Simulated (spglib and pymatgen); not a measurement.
Tm2S3: one structure

The cell below is in an arbitrary setting: basis, origin, orientation and order of atoms are not standard.

```xyz
10
Lattice="-7.8320 2.1085 -5.6829 -2.5317 3.8829 4.9297 -1.1657 2.0303 -6.8419" Properties=species:S:1:pos:R:3 pbc="T T T"
S     -7.9114     4.2891    -2.5787
S     -4.7625     4.4113     1.7564
S     -6.4138     4.1125    -7.7216
S     -4.0320     5.4111    -1.8929
S     -9.2006     5.3126    -5.8769
S     -4.5176     3.0819    -4.5290
Tm    -6.9922     3.9167    -5.0503
Tm    -6.2038     4.6308    -0.5638
Tm   -10.1198     5.6850    -3.4052
Tm    -3.0762     2.8625    -2.2089
```

Task: What is the symmetry of this crystal? Give space group, standard cell and sites.

Result: Trigonal, point group -3m, Pearson symbol hR10, corundum structure; the primitive cell holds 10 atoms. Sites, in one of the equivalent choices of origin:

Space group R-3c, hexagonal axes (No. 167); a = b = 6.7667 Å, c = 18.2558 Å, α = β = 90.00°, γ = 120.00°

```json
[
 {"atom": "Tm", "site": "12c", "symmetry": "3.", "x": "0.0000", "y": "0.0000", "z": "0.1504"},
 {"atom": "S", "site": "18e", "symmetry": ".2", "x": "0.3030", "y": "0.3030", "z": "0.2500"}
]
```

Coordinates from mp-14787 of the Materials Project (computed, not measured). Analysis: spglib and pymatgen, 0.01 Å.
